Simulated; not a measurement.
**Nb2NOF MXene monolayer in a perpendicular field**

Wanted: the out-of-plane response of the Nb2NOF MXene monolayer. A positive field points along +c.

Program: an electronic-structure code. Level of theory: plane-wave DFT, PBE-D3(BJ), built-in PAW. Results are calculated unless marked as measured.

Most raw output is cut from this account.

## Step 1: Starting point

The cell holds 5 atoms: 1 F, 2 Nb, 1 N and 1 O. Its edges and angles: a = 3.079 Å, b = 3.079 Å, c = 40.227 Å, α = 90.0°, β = 90.0°, γ = 120.0°. Vacuum lies along c.

## Step 2: Relaxing the slab

The starting cell is a guess, so the in-plane lattice and the atoms are relaxed first, with the slab cut off from its images along the normal.

Contents of input.yaml:

```yaml
crystal:
  lattice:
    - [3.079076, 0.0, 0.0]
    - [-1.539538, 2.6665580362, 0.0]
    - [0.0, 0.0, 40.2268703439]
  atoms:
    - { symbol: F, position: [0.3333333333, 0.6666666667, 0.4424903018] }
    - { symbol: Nb, position: [0.6666666667, 0.3333333333, 0.4676689242] }
    - { symbol: "N", position: [0.0, 0.0, 0.4978706611] }
    - { symbol: Nb, position: [0.3333333333, 0.6666666667, 0.5280723981] }
    - { symbol: O, position: [0.6666666667, 0.3333333333, 0.5575096982] }
  periodic: [true, true, false]
kpoints:
  mp_grid: { grid: [12, 12, 1] }
hamiltonian:
  xc: pbe
  dispersion: d3bj
scf:
  occupations: { method: fermi_dirac, width: 0.05 }
  convergence: { dr2_threshold: 1.0e-09 }
relax:
  f_tol: 0.004
  max_steps: 90
  cell: {}
output:
  write_potential: true
  write_density: true
  volumetric_format: npy
```

The run is started by

```console
> dft run input.yaml --threads 2 --pin off --max-ram 3072MiB --backend cpu --events-out ev --progress --plain --runs-dir out
```

Wall time 70 s (2 threads of Intel Xeon Platinum 8375C at 2.90GHz (Ice Lake), shared host); peak memory 0.69 GiB.

The steps of the relaxation:

```csv
step,energy less that of the first step (eV),largest force component (eV/Å),volume (Å³)
1,0.0000,7.0669,330.28
2,-1.2764,1.3512,342.96
3,-1.3985,0.4932,339.99
4,-1.4065,0.2621,342.37
5,-1.4089,0.0421,343.28
6,-1.4090,0.0177,343.15
7,-1.4090,0.0008,343.21
8*,-1.4193,0.0023,343.21
9,-1.4191,0.0046,343.83
10,-1.4191,0.0015,343.83
11*,-1.4195,0.0015,343.83
```

Relaxation steps marked * repeat the geometry before them on a plane-wave basis chosen anew for their cell, so energy and pressure can jump there.

Forces are held to the 6 operations that the run works with; a distortion that breaks them can't arise in this run.

```csv
cell as run,before,after,change
a (Å),3.079,3.142,+2.0 %
b (Å),3.079,3.142,+2.0 %
```

The atoms that moved most (Å, along periodic axes as changes of fractional coordinates times the final cell, across vacuum about the mean position):

```csv
atom,dx,dy,dz,length
Nb2,0.000,0.000,0.200,0.200
F1,0.000,0.000,-0.194,0.194
O5,0.000,0.000,-0.093,0.093
N3,0.000,0.000,0.043,0.043
Nb4,0.000,0.000,0.043,0.043
```

The relaxed structure:

```xyz
5
Lattice="3.1416 0.0000 0.0000 -1.5708 2.7207 0.0000 0.0000 0.0000 40.2269" Properties=species:S:1:pos:R:3
F     0.0000    1.8138   17.6064
Nb    1.5708    0.9069   19.0128
N     0.0000    0.0000   20.0712
Nb    0.0000    1.8138   21.2858
O     1.5708    0.9069   22.3340
```

Numbers from this step:

- energy at zero smearing: -10869.4430 eV

The lattice constant a goes from 3.079 to 3.142 Å.

## Step 3: Single point, field 0

A sawtooth potential applies the field, turning back in the middle of the vacuum. With the dipole correction the typed value is the field outside the slab. The induced dipole is small, so the SCF threshold is tight.

The cell differs from the one that the last finished run ended in (c 40.227 → 22.728 Å).

Contents of input.yaml:

```yaml
crystal:
  lattice:
    - [3.1415860306, 0.0, 0.0]
    - [-1.5707930153, 2.7206933107, 0.0]
    - [0.0, 0.0, 22.7276069785]
  atoms:
    - { symbol: F, position: [0.3333333333, 0.6666666667, 0.3959941761] }
    - { symbol: Nb, position: [0.6666666667, 0.3333333333, 0.457876931] }
    - { symbol: "N", position: [0.0, 0.0, 0.5044440725] }
    - { symbol: Nb, position: [0.3333333333, 0.6666666667, 0.5578833794] }
    - { symbol: O, position: [0.6666666667, 0.3333333333, 0.6040058239] }
kpoints:
  mp_grid: { grid: [18, 18, 1] }
  band_path:
    path: [[0, 0, 0], [0.5, 0, 0], [0.33333333, 0.33333333, 0], [0, 0, 0]]
    npoints: 16
hamiltonian:
  xc: pbe
  dispersion: d3bj
scf:
  occupations: { method: fermi_dirac, width: 0.02585 }
  convergence: { dr2_threshold: 1.0e-10 }
efield:
  axis: 3
  dipole_correction: true
  ramp_position: 0.97
  ramp_width: 0.06
  amplitude: 0
output:
  dos: { projected: true, e_range: [-6, 5] }
  write_potential: true
  write_density: true
  volumetric_format: npy
  elf: true
```

Run time: 12 s. Hardware: 2 threads; peak memory 0.6 GiB.

This step gave:

```
energy at zero smearing        : -10869.4357 eV
work function, upper face      : 5.392 eV
work function, lower face      : 4.478 eV
dipole along the normal        : -0.04317 e·Å
step between the vacuum levels : 0.9140 eV
```

Running mean over a fixed 2.7 Å (it still follows the layers) of the planar mean; the ramp of the sawtooth is left out. Electron's electrostatic potential energy less the Fermi level against z:

z (Å), electron's electrostatic potential energy less the Fermi level (eV) and a bar from the least value:
```
        3        4.5 #############################
        4        4.5 #############################
        5        4.5 #############################
        6        4.5 #############################
        7        4.3 ############################
        8        1.3 ########################
        9       -5.2 ###############
       10      -12.5 ####
       11      -15.0 #
       12      -15.5 
       13      -12.4 ####
       14       -5.1 ###############
       15        2.8 ##########################
       16        5.3 ##############################
       17        5.4 ##############################
       18        5.4 ##############################
       19        5.4 ##############################
```

The density of states has structure finer than the step of the table below, so its rows give means over 0.2 eV, whole bins alone (the curve runs from -6 to 1.53 eV). Peaks (eV: height): -5.67: 3.83, -4.84: 16.2, -4.46: 11.3, -4.18: 5.91, -2.39: 4.27, 1.20: 7.66, 1.44: 13.8.

Density of states against energy, zero at the Fermi level; means over each step:

```csv
energy (eV),density of states (states/eV a cell)
-5.8,2.35
-5.6,2.63
-5.4,1.08
-5.2,0.296
-5.0,0.831
-4.8,8.47
-4.6,3.46
-4.4,4.65
-4.2,2.46
-4.0,0
-3.8,0
-3.6,0
-3.4,0
-3.2,0
-3.0,0
-2.8,0
-2.6,0
-2.4,1.75
-2.2,2.21
-2.0,2.09
-1.8,2.25
-1.6,1.10
-1.4,1.45
-1.2,1.62
-1.0,1.19
-0.8,1.01
-0.6,1.16
-0.4,2.05
-0.2,1.29
0.0,1.31
0.2,1.20
0.4,1.23
0.6,1.35
0.8,1.73
1.0,4.11
1.2,5.23
1.4,5.81
```

Projected DOS per atom over height of the atomic layer and energy from the Fermi level. Layers: F Nb N Nb O from below.

Ten even steps from '_' (0.00 states/eV) to '@' (4.18 states/eV), each cell a mean:
```
__==..++__
__==__==__
__..__..__
__..______
__..______
__::__..__
__..______
__..______
__..__..__
__..__..__
__::__....
__..____..
__________
__________
__________
__________
________..
____..__**
____..::@@
__________
________..
______..::
```
Columns: height of the atomic layer (Å) from 9 to 13.7 (not evenly spaced); rows upwards: energy from the Fermi level (eV) from -5.96 to 1.51.

The electronic bands at the labelled points (eV, zero at the Fermi level):

```csv
point,band 19,band 20,band 21,band 22,band 23,band 24,band 25,band 26
Γ,-4.58,-4.53,-1.55,-1.55,-0.40,1.11,1.11,1.19
halfway,-4.85,-4.33,-2.20,-0.43,-0.37,1.14,1.73,1.86
M,-4.93,-4.61,-2.42,0.98,1.16,1.27,1.99,2.37
halfway,-4.82,-4.44,-2.06,0.27,0.52,1.38,1.99,2.28
K,-4.64,-4.56,-0.95,-0.71,-0.28,1.47,1.81,2.36
halfway,-4.88,-4.27,-1.76,-1.47,0.63,1.51,1.57,1.82
Γ,-4.58,-4.53,-1.55,-1.55,-0.40,1.11,1.11,1.19
```

Valence density in the ca plane at fractional y = 0.333, with atoms of Nb and O within 0.2 Å of it. It is the smooth field of the valence electrons, not physical close to the nuclei.

Ten steps, logarithmic in the rise over the least value, from '0' (0.0 e/Å³) to '9' (6.9 e/Å³), each cell a mean:
```
00000000000000000001224676543334565310000000
00000000000000000000136898743235798631000000
00000000000000000000137999743235899731000000
00000000000000000000136898643234788520000000
00000000000000000001224566443334454310000000
00000000000000000012333334444455432100000000
00000000000000000013333233444555421000000000
00000000000000000012333344444444432100000000
```
Columns run along c (16.0 Å, from fractional 0.07 to 0.78 of the cell), rows up along a (3.1 Å). Atoms in or near the plane, at fractional coordinates: Nb at (0.46, 0.67), O at (0.60, 0.67).

ELF in the ca plane at fractional y = 0.333, with atoms of Nb and O within 0.2 Å of it. It is the smooth field of the valence electrons, not physical close to the nuclei.

Ten even steps from '0' (0.00) to '9' (0.85), each cell a mean:
```
00000000011125763332125887520000000000000000
00000000000168787222259899841000000000000000
00000000000287368322278479852000000000000000
00000000000158886222158899741000000000000000
00000000012114652332124787420000000000000000
00000001245411124532332222100000000000000000
00000001356521236642342000000000000000000000
00000000245311224532221232100000000000000000
```
Columns run along c (16.0 Å, from fractional 0.23 to 0.93 of the cell), rows up along a (3.1 Å). Atoms in or near the plane, at fractional coordinates: Nb at (0.46, 0.67), O at (0.60, 0.67).

Electrostatic potential energy in the ca plane at fractional y = 0.333, with atoms of Nb and O within 0.2 Å of it. With pseudopotentials it is smooth inside the atoms' cores, unlike the true potential.

Ten even steps from '0' (-51 eV) to '9' (6 eV), each cell a mean:
```
99999999999999999985324788888778999999999999
99999999999999999862000478887314899999999999
99999999999999999860000378886102899999999999
99999999999999999862000478887425999999999999
99999999999999999986435788777889999999999999
99999999999999999988778887656789999999999999
99999999999999999998888887645789999999999999
99999999999999999988777887766889999999999999
```
Columns run along c (16.0 Å, from fractional 0.13 to 0.83 of the cell; values clipped at the 3rd and 97th percentile), rows up along a (3.1 Å). Atoms in or near the plane, at fractional coordinates: Nb at (0.46, 0.67), O at (0.60, 0.67).

The work function of the upper face is 5.39 eV.

## Step 4: Single point, field 0.1 V/Å

Edit input.yaml of step 3 so:

```diff
@@ -27,5 +27,4 @@
   ramp_width: 0.06
-  amplitude: 0
+  amplitude: 0.1
 output:
-  dos: { projected: true, e_range: [-6, 5] }
   write_potential: true
@@ -33,2 +32 @@
   volumetric_format: npy
-  elf: true
```

Run time: 13 s. Hardware: 2 threads; peak memory 0.58 GiB; 25 s of CPU time.

The dipole is -0.0177 e·Å, 0.0254 e·Å from its value without field.

## Step 5: Atoms held, field -0.1 V/Å

Edit input.yaml of step 4 so:

```diff
@@ -27,3 +27,3 @@
   ramp_width: 0.06
-  amplitude: 0.1
+  amplitude: -0.1
 output:
```

Elapsed: 13 s, on 2 threads; peak memory 0.56 GiB; 25 s of CPU time.

The dipole is -0.0686 e·Å, -0.0254 e·Å from its value without field.

## Step 6: Response, atoms held

This step: plane-wave DFT, PBE-D3(BJ), built-in PAW; response to a field along the normal, atoms held.

The dipoles give the slope, and the difference of two potentials shows where the field is screened.

Numbers from this step:

- equivalent conductor thickness p/(ε₀AE): 5.385 Å
- distance between the outer atoms: 4.728 Å

The dipole of the cell by applied field:

```csv
applied field (V/Å),dipole of the cell (e·Å)
-0.1000,-0.0686
0.0000,-0.0432
0.1000,-0.0177
```

Local field over the applied field, running mean. From the potentials at -0.1 and 0.1 V/Å; running mean over 2.5 Å. Local field over applied field against z:

```csv
z (Å),local field over applied field
4.5,1.000
5.0,1.000
5.5,0.999
6.0,0.996
6.5,0.985
7.0,0.951
7.5,0.869
8.0,0.747
8.5,0.601
9.0,0.446
9.5,0.291
10.0,0.172
10.5,0.0892
11.0,0.0409
11.5,0.0144
12.0,0.0175
12.5,0.0525
13.0,0.128
13.5,0.250
14.0,0.414
14.5,0.590
15.0,0.754
15.5,0.884
16.0,0.958
16.5,0.987
17.0,0.996
17.5,0.999
18.0,1.000
18.5,1.000
```

The induced electron density oscillates, so the rows of the table below give means over windows of 0.5 Å about each position, cut where the curve ends. Its maxima inside the range that stand out by 2 % of the span (Å: e/Å³ per V/Å): 8.38: 0.00328, 9.09: 0.00205, 10.23: 0.00146, 12.36: -1.3e-4, 13.07: -1.2e-4, 13.78: -0.00167. Its minima: 8.95: 0.00155, 9.52: 5.8e-4, 11.93: -5.7e-4, 12.64: -5.3e-4, 13.49: -0.00218, 14.35: -0.00367.

Electrons, planar mean, per unit field. Table of induced electron density by z; means over each step:

z (Å), induced electron density (e/Å³ per V/Å) and a bar from the least value:
```
      4.5    0.00000 ################
      5.0    0.00000 ################
      5.5    0.00000 ################
      6.0    0.00002 ################
      6.5    0.00006 ################
      7.0    0.00021 #################
      7.5    0.00073 ####################
      8.0    0.00202 ##########################
      8.5    0.00286 ##############################
      9.0    0.00180 #########################
      9.5    0.00092 #####################
     10.0    0.00117 ######################
     10.5    0.00109 #####################
     11.0    0.00054 ###################
     11.5   -0.00026 ###############
     12.0   -0.00043 ##############
     12.5   -0.00033 ##############
     13.0   -0.00035 ##############
     13.5   -0.00179 #######
     14.0   -0.00243 ####
     14.5   -0.00327 
     15.0   -0.00170 ########
     15.5   -0.00061 #############
     16.0   -0.00019 ###############
     16.5   -0.00005 ################
     17.0   -0.00001 ################
     17.5    0.00000 ################
     18.0    0.00000 ################
     18.5    0.00000 ################
```

By hand: between -0.1 and 0.1 V/Å the dipole changes by 0.05087 e·Å, a slope of 0.2543 e·Å²/V. A perfect conductor of thickness t has p = ε₀AEt, so t = 180.95 × 0.2543 / 8.547 = 5.38 Å (e/ε₀ = 180.95 V·Å, A in Å²).

The induced dipole is that of a conductor 5.38 Å thick.

## Step 7: What came out

* gap without field: none
* work function, upper face: 5.39 eV
* step between the vacuum levels: 0.914 eV
* equivalent conductor thickness, atoms held: 5.38 Å

The induced dipole equals that of a perfect conductor 5.38 Å thick, while the outer atoms lie 4.73 Å apart. The two faces differ: the vacuum level above lies 0.91 eV higher than the one below. There is no gap over 0.03 eV, with or without the field. The main runs have no spin polarisation; a magnetic state could lie lower and would change these results. Spin-orbit coupling is left out. The MXene's terminations sit over the metal atoms of its far layer; the site over carbon or nitrogen, which some compounds prefer, was not run.

[Logs are printed without paths, hosts, clocks, repeated set-up lines and the standing remarks that a program may print on its own settings, such as how far it seeks lower states.]

[Hosts, paths, dates, database ids (printed as entryN), source tags and the programs' standing remarks are cut or masked in the printed files.]

[Maps of the electrostatic potential energy from the program leave out the sawtooth potential of an applied field or a dipole correction, so their vacuum need not be flat; planar profiles and work functions include it.]

[The density of states shown here was stored with 400 of the rows of the run's finer table, so its peaks can read low, often by over a quarter, or be missed, and its means over a window can be off by a tenth or more.]
